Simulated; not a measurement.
# The stack of 2H-WS2 under Zr2NO2 MXene, upper layer turned by 180° between two gates

Aim: screening and gap of the neutral stack of 2H-WS2 under Zr2NO2 MXene, upper layer turned by 180° between oppositely charged gates.

Main program and level: unnamed code; plane-wave DFT, PBE-D3(BJ), built-in PAW.

### 1. Set-up

The cell holds 8 atoms: 2 S, 1 W, 2 O, 2 Zr and 1 N. Its edges and angles: a = 3.199 Å, b = 3.199 Å, c = 53.950 Å, α = 90.0°, β = 90.0°, γ = 120.0°. Regions: layer 1: 2H-WS2, 3 atoms (2 S and 1 W); layer 2: Zr2NO2 MXene, 5 atoms (2 O, 2 Zr and 1 N). Vacuum lies along c.

### 2. Relaxation

The starting cell is a guess, so the in-plane lattice and the atoms are relaxed first, with the slab cut off from its images along the normal.

Input file input.yaml:

```yaml
crystal:
  lattice:
    - [3.19875, 0.0, 0.0]
    - [-1.599375, 2.7701987604, 0.0]
    - [0.0, 0.0, 53.9502228752]
  atoms:
    - { symbol: S, position: [0.3333333333, 0.6666666667, 0.393881598] }
    - { symbol: W, position: [0.0, 0.0, 0.4260929592] }
    - { symbol: S, position: [0.3333333333, 0.6666666667, 0.4583043204] }
    - { symbol: O, position: [0.0, 0.0, 0.512984354] }
    - { symbol: Zr, position: [0.6666666667, 0.3333333333, 0.5360196906], spin: 1.0 }
    - { symbol: "N", position: [0.3333333333, 0.6666666667, 0.559551378] }
    - { symbol: Zr, position: [0.0, 0.0, 0.5830830654], spin: 1.0 }
    - { symbol: O, position: [0.6666666667, 0.3333333333, 0.606118402] }
  periodic: [true, true, false]
magnetization:
  spin_polarized: true
kpoints:
  mp_grid: { grid: [12, 12, 1] }
hamiltonian:
  xc: pbe
  dispersion: d3bj
scf:
  occupations: { method: fermi_dirac, width: 0.05 }
  convergence: { dr2_threshold: 1.0e-09 }
relax:
  f_tol: 0.004
  max_steps: 90
  cell: {}
output:
  write_potential: true
  write_density: true
  volumetric_format: npy
```

The run is started by

```sh
$ dft run input.yaml --threads 4 --pin off --max-ram 12288MiB --backend cpu --events-out ev --progress --plain --runs-dir out
```

Numbers of over 12 decimals in the logs are rounded to 6 here.

The log of the run:

```text
Warning: relax.cell: scf.convergence.dr2_threshold = 1e-9 eV is looser than the 1.73870686492e-10 eV advised for a relaxation that steers and ends on the stress (1e-10 eV for each atom of the cell: 8, times the square of relax.cell.stress_2d_tol = 0.05 N/m over 21.5 Å (the atoms' height at the walk's start and 5 Å past either face), 2.331e-2 GPa, over a crystal's default 0.05). What an SCF threshold leaves in a stress goes as its square root, and in the free energy as the threshold itself, and one threshold admits the most on a small cell: [figures from the program's tests cut] Set scf.convergence.dr2_threshold to 1.73870686492e-10 eV or tighter. [rest of the remark cut]
Engine: dft, aarch64-unknown-linux-gnu
Pseudopotentials: kind: paw
Pseudopotential: S, paw, valence charge 6, recommended cutoff 420 eV (normal), S.paw
Pseudopotential: W, paw, valence charge 14, recommended cutoff 420 eV (normal), W.paw
Pseudopotential: O, paw, valence charge 6, recommended cutoff 420 eV (normal), O.paw
Pseudopotential: Zr, paw, valence charge 12, recommended cutoff 420 eV (normal), Zr.paw
Pseudopotential: N, paw, valence charge 5, recommended cutoff 420 eV (normal), N.paw
Functional definition: PBE
  parameter kappa = 0.804
  parameter beta = 0.066725
  exchange = pbe_x(kappa = kappa, mu = beta*pi^2/3)
  correlation = pbe_c(beta = beta)
Crystal: 8 atoms, lattice volume = 478.062 Å³
Basis set: ecut = 420 eV, 9457 PW (Γ), exchange–correlation on 48×48×750 points (8 copies of the dense FFT grid, shifted against one another)
Bands: 43, of which v1, the nominal top of the filled ones, is band 34 counted from 1 (33 counted from 0)
Symmetry: 6 space group operations
Space group: P3m1 (ITA 156), of the structure as read, at distance tolerance 7.8e-5 Å
Magnetic group: BNS 156.49 (UNI 1279), of the structure as read, at distance tolerance 7.8e-5 Å
k-points: 19 of 144 (time reversal used)
Non-local potential: S, projectors of the file, l = 0: 2, l = 1: 2, l = 2: 2
Non-local potential: W, projectors of the file, l = 0: 3, l = 1: 2, l = 2: 2, l = 3: 1
Non-local potential: O, projectors of the file, l = 0: 2, l = 1: 2, l = 2: 1
Non-local potential: Zr, projectors of the file, l = 0: 3, l = 1: 2, l = 2: 2, l = 3: 2
Non-local potential: N, projectors of the file, l = 0: 2, l = 1: 2, l = 2: 1
PAW form: soft (Blöchl's): semilocal exchange-correlation on the pseudo side does not see the compensation charge
PAW one-centre angular grid: S, 110 points (default); XC on 64 Gauss nodes
PAW one-centre angular grid: W, 590 points (default); XC on 64 Gauss nodes
PAW one-centre angular grid: O, 110 points (default); XC on 64 Gauss nodes
PAW one-centre angular grid: Zr, 590 points (default); XC on 64 Gauss nodes
PAW one-centre angular grid: N, 110 points (default); XC on 64 Gauss nodes
Starting moments: Σ|m| = 2 μB on 2 of 8 sites
Initial wavefunctions: pseudopotential atomic-orbital guess
Functional: x = pbe(κ = 0.804, μ = 0.219515), c = pbe(β = 0.066725)
SCF iter   1: F=—  HF=-22092.982391 eV  |F-HF|=—  |Δ(HF+E_count)|=         —  Δρ=3.38e-2 (↑3.34e-2 ↓3.38e-2)  dr2=1.20e2  dr2_m=1.69e-1  M=0.530 μB ∫|m|=0.693 μB  β_m=0.30  ethr=3.10e-3  ⟨swp⟩=12.4  Hψ=11435  notcnv=0  defer=1
Mixer restart at iter 1: flushing history
preconditioner: auto → LDOS  [metal: Δε(μ)=0.069 eV  Ē_g=10.358 eV  σ=0.050 eV  W_gap=0.31  n_scr=32 (ndim 8)  ℏωp=11.1 eV  f_vac=0.722  D(μ)=4.11/eV (n_scr^D=20)]
spin=Collinear: LDOS preconditioning applied to the charge; magnetization (m = ρ↑ − ρ↓) channel mixes plain (no charge-response kernel on spin).
SCF iter   2: F=—  HF=-22087.625606 eV  |F-HF|=—  |Δ(HF+E_count)|=    5.36e0  Δρ=1.54e-2 (↑1.54e-2 ↓1.52e-2)  dr2=3.22e1  dr2_m=9.68e-2  M=0.430 μB ∫|m|=0.586 μB  β_m=0.42  ethr=3.10e-3  ⟨swp⟩=4.6  Hψ=4051  notcnv=0  defer=89
SCF iter   3: F=—  HF=-22086.348013 eV  |F-HF|=—  |Δ(HF+E_count)|=    1.28e0  Δρ=5.82e-3 (↑5.69e-3 ↓5.82e-3)  dr2=6.29e-1  dr2_m=2.39e-2  M=0.271 μB ∫|m|=0.384 μB  β_m=0.55  ethr=3.10e-3  ⟨swp⟩=3.9  Hψ=3965  notcnv=0  defer=92
SCF iter   4: F=—  HF=-22086.438257 eV  |F-HF|=—  |Δ(HF+E_count)|=   9.02e-2  Δρ=2.27e-3 (↑2.27e-3 ↓1.81e-3)  dr2=1.33e-1  dr2_m=4.88e-3  M=0.165 μB ∫|m|=0.234 μB  β_m=0.59  ethr=9.39e-4  ⟨swp⟩=3.5  Hψ=3469  notcnv=0  defer=89
SCF iter   5: F=—  HF=-22086.469141 eV  |F-HF|=—  |Δ(HF+E_count)|=         —  Δρ=1.02e-3 (↑9.50e-4 ↓1.02e-3)  dr2=7.99e-3  dr2_m=2.81e-3  M=0.057 μB ∫|m|=0.102 μB  β_m=0.59  ethr=1.99e-4  ⟨swp⟩=3.3  Hψ=3366  notcnv=0  defer=89
SCF iter   6: F=—  HF=-22086.473258 eV  |F-HF|=—  |Δ(HF+E_count)|=   4.12e-3  Δρ=5.17e-4 (↑3.82e-4 ↓5.17e-4)  dr2=2.01e-3  dr2_m=6.54e-4  M=0.031 μB ∫|m|=0.056 μB  β_m=0.65  ethr=1.19e-5  ⟨swp⟩=3.4  Hψ=3758  notcnv=0  defer=89
SCF iter   7: F=—  HF=-22086.474276 eV  |F-HF|=—  |Δ(HF+E_count)|=   1.02e-3  Δρ=2.98e-4 (↑2.89e-4 ↓2.98e-4)  dr2=4.66e-3  dr2_m=1.98e-4  M=0.017 μB ∫|m|=0.032 μB  β_m=0.53  ethr=2.99e-6  ⟨swp⟩=3.2  Hψ=3190  notcnv=0  defer=89
SCF iter   8: F=—  HF=-22086.474054 eV  |F-HF|=—  |Δ(HF+E_count)|=   2.21e-4  Δρ=1.48e-4 (↑1.48e-4 ↓1.24e-4)  dr2=5.45e-4  dr2_m=5.25e-5  M=0.008 μB ∫|m|=0.017 μB  β_m=0.51  ethr=2.99e-6  ⟨swp⟩=3.0  Hψ=2821  notcnv=0  defer=89
SCF iter   9: F=—  HF=-22086.474121 eV  |F-HF|=—  |Δ(HF+E_count)|=   6.69e-5  Δρ=8.72e-5 (↑8.72e-5 ↓7.05e-5)  dr2=1.52e-4  dr2_m=1.76e-5  M=0.004 μB ∫|m|=0.009 μB  β_m=0.51  ethr=8.14e-7  ⟨swp⟩=3.1  Hψ=2929  notcnv=0  defer=89
SCF iter  10: F=—  HF=-22086.474149 eV  |F-HF|=—  |Δ(HF+E_count)|=   2.82e-5  Δρ=4.13e-5 (↑4.05e-5 ↓4.13e-5)  dr2=1.16e-5  dr2_m=5.44e-6  M=0.002 μB ∫|m|=0.005 μB  β_m=0.57  ethr=2.26e-7  ⟨swp⟩=3.0  Hψ=2965  notcnv=0  defer=89
SCF iter  11: F=—  HF=-22086.474160 eV  |F-HF|=—  |Δ(HF+E_count)|=   1.10e-5  Δρ=2.09e-5 (↑2.09e-5 ↓9.86e-6)  dr2=2.53e-6  dr2_m=7.77e-7  M=0.001 μB ∫|m|=0.002 μB  β_m=0.57  ethr=1.74e-8  ⟨swp⟩=3.3  Hψ=3618  notcnv=0  defer=89
SCF iter  12: F=—  HF=-22086.474162 eV  |F-HF|=—  |Δ(HF+E_count)|=   1.82e-6  Δρ=5.81e-6 (↑5.81e-6 ↓5.67e-6)  dr2=3.15e-7  dr2_m=1.08e-7  M=0.000 μB ∫|m|=0.000 μB  β_m=0.66  ethr=3.78e-9  ⟨swp⟩=3.3  Hψ=3164  notcnv=0  defer=89
SCF iter  13: F=—  HF=-22086.474163 eV  |F-HF|=—  |Δ(HF+E_count)|=   5.62e-7  Δρ=1.90e-6 (↑1.90e-6 ↓1.68e-6)  dr2=1.43e-8  dr2_m=1.11e-8  M=0.000 μB ∫|m|=0.000 μB  β_m=0.73  ethr=4.70e-10  ⟨swp⟩=3.3  Hψ=3509  notcnv=0  defer=89
SCF iter  14: F=—  HF=-22086.474163 eV  |F-HF|=—  |Δ(HF+E_count)|=   1.01e-7  Δρ=7.16e-7 (↑6.50e-7 ↓7.16e-7)  dr2=3.23e-9  dr2_m=1.61e-9  M=0.000 μB ∫|m|=0.000 μB  β_m=0.72  ethr=2.13e-11  ⟨swp⟩=3.7  Hψ=4035  notcnv=0  defer=89
[...]
relax step   8: F+E_penalty+E_count = -22087.93724861 eV  Δ(F+E_penalty+E_count) = -2.212e-3 eV  max|allowed force component| = 3.518e-3 eV/Å  Δτ_max = 0.0000 Å  P = +0.056 N/m  Ω = 482.571 Å³  fix = [c, alpha, beta]  reactions: c +0.000 N/m  stress off target by 5.56e-2 N/m on what of the cell is left free  SCF on the basis re-selected at this cell (its energy is not comparable with the rows above)  (7 SCF iters)
[...]
relax step   9: F+E_penalty+E_count = -22087.93720832 eV  Δ(F+E_penalty+E_count) = +4.029e-5 eV  max|allowed force component| = 2.361e-3 eV/Å  Δτ_max = 0.0011 Å  P = +0.006 N/m  Ω = 482.671 Å³  energy of the carried Pulay correction = -4.462e-5 eV  fix = [c, alpha, beta]  reactions: c +0.000 N/m  (9 SCF iters, accepted)
iter 1 solved again at ethr=1.41e-7 eV; its pass at ethr=3.10e-3 eV (dr2=9.46e-5 eV) is discarded
SCF iter   1: F=—  HF=-22087.937557 eV  |F-HF|=—  |Δ(HF+E_count)|=         —  Δρ=1.20e-6 (↑1.20e-6 ↓1.20e-6)  dr2=1.70e-9  dr2_m=3.77e-12  M=-0.000 μB ∫|m|=0.000 μB  β_m=0.65  ethr=1.41e-7  ⟨swp⟩=7.5  Hψ=20354  notcnv=0
eigensolver tolerance schedule: the retry pair's looser diagonalisation over-reported the residual by 55751.47 of it (diagonalisation noise at an unbounded share of the residual, at the tolerance the schedule requests for it); recorded, not acted on — ethr = c·dr2/N_el stays at c = 1.0e-1
preconditioner: auto → LDOS  [metal: Δε(μ)=0.224 eV  Ē_g=9.572 eV  σ=0.050 eV  W_gap=0.50  n_scr=30 (ndim 8)  ℏωp=11.1 eV  f_vac=0.743  D(μ)=2.67/eV (n_scr^D=16)]
spin=Collinear: LDOS preconditioning applied to the charge; magnetization (m = ρ↑ − ρ↓) channel mixes plain (no charge-response kernel on spin).
SCF iter   2: F=—  HF=-22087.937259 eV  |F-HF|=—  |Δ(HF+E_count)|=   2.98e-4  Δρ=4.62e-7 (↑4.62e-7 ↓4.61e-7)  dr2=2.03e-9  dr2_m=1.43e-12  M=-0.000 μB ∫|m|=0.000 μB  β_m=0.30  ethr=2.53e-12  ⟨swp⟩=8.6  Hψ=8888  notcnv=0
SCF iter   3: F=—  HF=-22087.937258 eV  |F-HF|=—  |Δ(HF+E_count)|=   1.39e-6  Δρ=4.95e-7 (↑4.95e-7 ↓4.94e-7)  dr2=5.13e-10  dr2_m=1.44e-12  M=-0.000 μB ∫|m|=0.000 μB  β_m=0.32  ethr=2.53e-12  ⟨swp⟩=2.8  Hψ=2349  notcnv=0
SCF iter   4: F=-22087.937265 eV  HF=-22087.937262 eV  |F-HF|=3.44e-6  |Δ(HF+E_count)|=   4.05e-6  Δρ=2.80e-7 (↑2.80e-7 ↓2.80e-7)  dr2=4.40e-10  dr2_m=7.08e-13  M=-0.000 μB ∫|m|=0.000 μB  ethr=1.00e-12  ⟨swp⟩=15.3  Hψ=14661  notcnv=0
the starting moments were not kept: the SCF closed with an absolute magnetisation of 4.2e-6 μB, where they sum to 2 μB in size (2 sites). That is at most 0.1 of that sum. Measured as dr2_m measures the in/out step, that magnetisation stands 1.3e-12 eV from none, at or under the dr2_threshold of 1.0e-9 eV: it is no larger than a step whose dr2_m would equal this threshold.
SCF 10 converged in 4 iterations: F = -22087.937265 eV  dr2 = 4.40e-10
relax step  10: F+E_penalty+E_count = -22087.93726516 eV  Δ(F+E_penalty+E_count) = -5.683e-5 eV  max|allowed force component| = 2.384e-3 eV/Å  Δτ_max = 0.0000 Å  P = +0.006 N/m  Ω = 482.671 Å³  fix = [c, alpha, beta]  reactions: c +0.000 N/m  stress off target by 6.48e-3 N/m on what of the cell is left free  SCF on the basis re-selected at this cell (its energy is not comparable with the rows above)  (4 SCF iters)
basis re-selected at this cell: Δ(F+E_penalty+E_count) = -5.683e-5 eV, ΔP = +0.000 N/m vs the last step (what re-selecting the basis moved, of the pressure what is left beyond the Pulay correction that the steps carried, after the strain that the cell walked since its last selection, with what the two solves' SCF thresholds leave and, on support functions, any second-order correction that the steps lacked; it is no m [...]
WARN: The output density's exchange-correlation potential varies sharply where the density is thin. Do not read a vacuum level from v_tot or v_xc, or from such a field of the output density. On a cell that repeats whose density bears no net charge and no dipole along the vacuum's axis use v_es (v_loc + v_h of the components); under efield.dipole_correction with no amplitude use v_es + v_field, which holds any externa [...]
SCF converged after 4 iterations
Magnetization: -0.0000 μB (33.5000 up, 33.5000 down)
Absolute magnetization: 0.0000 μB (∫|ρ↑−ρ↓|, with the PAW one-centre terms)
Spin contamination: 0.0000 ħ² per cell (⟨S²⟩ above its minimum at these occupations)
Per-site moments (μB) at R_I (Å): [(1.7548498762742628e-9, 0.999120), (-3.7149337148783236e-9, 0.998263), (-2.8365384016170237e-9, 0.998263), (-1.6061572924490611e-7, 0.867283), (-5.97343682280918e-7, 0.867283), (2.7458832888841797e-7, 0.947835), (-5.970247338236922e-7, 0.868636), (-1.0666979621480176e-7, 0.868636)]
Free energy (F): -22087.937265 eV
Harris-Foulkes:  -22087.937262 eV  (|F-HF|=3.44e-6)
Internal energy: -22087.917003 eV  (E = F + TS)
E sigma→0 (E₀):  -22087.927134 eV
Entropy (-TS):   -0.020262 eV (-2.533 meV/atom)
Fermi energy:    -4.875943 eV
--- Per-component energies (eV) ---
  E_band       = -1558.090473
  E_kinetic    = 1820.249021
  E_local      = -428617.567320  (includes V_loc(G=0)·N_el)
  E_nonlocal   = 352.394465
  E_hartree    = 213168.602015
  E_xc         = -997.385854
  E_vxc        = -1067.149660  (∫ρ·V_xc dr)
  E_paw        = -16112.288198  (= ΣΔE_a)
  E_vpaw       = -383.230320  (= ΣTr[D̂ρ^β])
  E_aug_tail   = 0.005001  (compensation charges beyond the density's cutoff)
  E_ewald      = 208300.408717
  E_disp       = -2.334850  (pairwise vdW)
  E_smearing   = -0.020262  (= −TS)
  E_closure    = -0.000000  (closes the sum)
  Σ components = -22087.937265   (vs F -22087.937265, Δ=0.00e0)
--- Forces (eV/Å), atoms counted from 1 ---
  atom   1  S      0.00000000    -0.00000000    -0.00058519
  atom   2  W      0.00000000     0.00000000     0.00077501
  atom   3  S      0.00000000    -0.00000000    -0.00007366
  atom   4  O      0.00000000    -0.00000000     0.00033868
  atom   5  Zr    -0.00000000    -0.00000000    -0.00238496
  atom   6  N      0.00000000     0.00000000     0.00236176
  atom   7  Zr     0.00000000     0.00000000    -0.00046676
  atom   8  O      0.00000000     0.00000000     0.00003086
  max |Σ_I F_I| component: 4.27e-6 eV/Å
--- 2D stress c σ (N/m, compression-positive) ---
        0.006481      -0.000000       0.000000
        0.000000       0.006481       0.000000
        0.000000       0.000000       0.000000
  P = ½ c Tr σ = 0.0065 N/m
--- Band table (eV; the first three rows and the last of 38) ---
  k-point 0 ↑: bands = [... 30 lower, -7.4404, -7.4404, -5.5888, -4.3562, -4.3562, -4.0684, -2.9219, -2.9219, ... 5 higher]
  k-point 1 ↑: bands = [... 30 lower, -7.6123, -7.0858, -5.6754, -4.4572, -4.1350, -4.0389, -3.0116, -2.9576, ... 5 higher]
  k-point 2 ↑: bands = [... 30 lower, -8.0147, -7.0471, -5.9996, -4.8599, -3.7227, -3.6498, -3.2825, -3.0440, ... 5 higher]
  k-point 18 ↓: bands = [... 30 lower, -8.7659, -8.0024, -5.7502, -4.0602, -3.9516, -3.3474, -3.2846, -2.3215, ... 5 higher]
  the weakly bound empty levels are not read free of the cell's end (no_gap_told)
--- Relaxed structure (8 steps of the walk, 8 accepted, 2 SCFs on fresh bases) ---
  F+E_penalty+E_count = -22087.93726516 eV   max|allowed force component| = 2.384e-3 eV/Å   (the final SCF, on the basis selected at the relaxed cell)
  cell:  # Å, volume = 482.6707 Å³
    - [3.214131, 0, 0]
    - [-1.607065, 2.783519, 0]
    - [0, 0, 53.9502228752]
  atoms:
    - { symbol: S, position: [0.333333, 0.666667, 0.403254] }
    - { symbol: W, position: [-1.474997762970112e-17, -3.2381504885438934e-17, 0.432107] }
    - { symbol: S, position: [0.333333, 0.666667, 0.460900] }
    - { symbol: O, position: [-1.8814621086429902e-17, -3.2381504885438903e-17, 0.512486] }
    - { symbol: Zr, position: [0.666667, 0.333333, 0.530807] }
    - { symbol: N, position: [0.333333, 0.666667, 0.555932] }
    - { symbol: Zr, position: [-1.9772952924703548e-17, -3.238150488543894e-17, 0.581050] }
    - { symbol: O, position: [0.666667, 0.333333, 0.599500] }
```

Elapsed: 6.3 min, on 4 threads of Arm Neoverse V1, shared host; peak memory 1.3 GiB; 25 min of CPU time.

The steps of the relaxation:

```
step  energy less that of the first step (eV)  largest force component (eV/Å)  volume (Å³)
   1                                   0.0000                          4.8395       478.06
   2                                  -1.3341                          1.5917       477.82
   3                                  -1.4012                          0.4444       491.70
   4                                  -1.4587                          0.1840       482.88
   5                                  -1.4607                          0.0404       482.75
   6                                  -1.4608                          0.0105       482.60
   7                                  -1.4609                          0.0035       482.57
  8*                                  -1.4631                          0.0035       482.57
   9                                  -1.4630                          0.0024       482.67
 10*                                  -1.4631                          0.0024       482.67
```

Relaxation steps marked * repeat the geometry before them on a plane-wave basis chosen anew for their cell, so energy and pressure can jump there.

The run keeps the 6 symmetry operations that it works with, so distortions that break them were not tested.

```
cell as run  before  after  change
      a (Å)   3.199  3.214  +0.5 %
      b (Å)   3.199  3.214  +0.5 %
```

The atoms that moved most (Å, along periodic axes as changes of fractional coordinates times the final cell, across vacuum about the mean position):

```
atom     dx     dy      dz  length
  S1  0.000  0.000   0.506   0.506
  O8  0.000  0.000  -0.357   0.357
  W2  0.000  0.000   0.324   0.324
 Zr5  0.000  0.000  -0.281   0.281
  N6  0.000  0.000  -0.195   0.195
  S3  0.000  0.000   0.140   0.140
 Zr7  0.000  0.000  -0.110   0.110
  O4  0.000  0.000  -0.027   0.027
```

Numbers from this step:

| Quantity | Value |
| --- | --- |
| energy at zero smearing | -22087.9271 eV |

The lattice constant a goes from 3.199 to 3.214 Å.

[end of part 1 of 3]

[Logs are printed without paths, hosts, clocks, repeated set-up lines and the standing remarks that a program may print on its own settings, such as how far it seeks lower states.]

[Hosts, paths, dates, database ids (printed as entryN), source tags and the programs' standing remarks are cut or masked in the printed files.]

[Maps of the electrostatic potential energy from the program leave out the sawtooth potential of an applied field or a dipole correction, so their vacuum need not be flat; planar profiles and work functions include it.]
